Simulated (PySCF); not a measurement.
Gas-phase reaction: ZrCl3OH + ClO + HCl ⇌ ZrCl2(OH)2 + 3 Cl

Method: PySCF energies (xtb for GFN2) plus ideal-gas RRHO corrections (1 bar). † marks an energy on the PBE0/def2-TZVP geometry and frequencies; other levels use their own. Open shells (unrestricted): ClO (multiplicity 2, electronic degeneracy 4), Cl (multiplicity 2, electronic degeneracy 6); the rest are closed-shell singlets. GFN2 has no spin-polarisation term. Spin-orbit splitting is ignored; it lowers the true energy and changes the entropy of ClO, Cl. Zr: scalar-relativistic def2 core potential, no spin-orbit coupling. ZrCl3OH, ZrCl2(OH)2: computed as isolated molecules; such fragments, hydroxides, amides, oligomers or adducts are transient or little studied in the gas. The harmonic model lacks anharmonicity and excited electronic states, which grow with temperature; levels with a mode under 35 cm⁻¹ are left out. Soft modes under 120 cm⁻¹ make the harmonic entropy rough for ZrCl3OH, ZrCl2(OH)2.

ΔH° and ΔS° at 298 K: GFN2-xTB 237 kJ, 112 J/K; M06-2X/def2-TZVP† 228 kJ, 100 J/K; PBE/def2-SVP 258 kJ, 95 J/K.

Task: With the heat capacities included, give log10 K (1 bar) at 500, 800, 1200, 1400, 1600 K from GFN2-xTB, M06-2X/def2-TZVP†, PBE/def2-SVP.

Result: 
```json
[
 {"T (K)": "500", "GFN2-xTB": "-18.8", "M06-2X/def2-TZVP†": "-18.5", "PBE/def2-SVP": "-21.9"},
 {"T (K)": "800", "GFN2-xTB": "-9.3", "M06-2X/def2-TZVP†": "-9.4", "PBE/def2-SVP": "-11.6"},
 {"T (K)": "1200", "GFN2-xTB": "-4.0", "M06-2X/def2-TZVP†": "-4.3", "PBE/def2-SVP": "-5.8"},
 {"T (K)": "1400", "GFN2-xTB": "-2.4", "M06-2X/def2-TZVP†": "-2.8", "PBE/def2-SVP": "-4.1"},
 {"T (K)": "1600", "GFN2-xTB": "-1.2", "M06-2X/def2-TZVP†": "-1.6", "PBE/def2-SVP": "-2.9"}
]
```
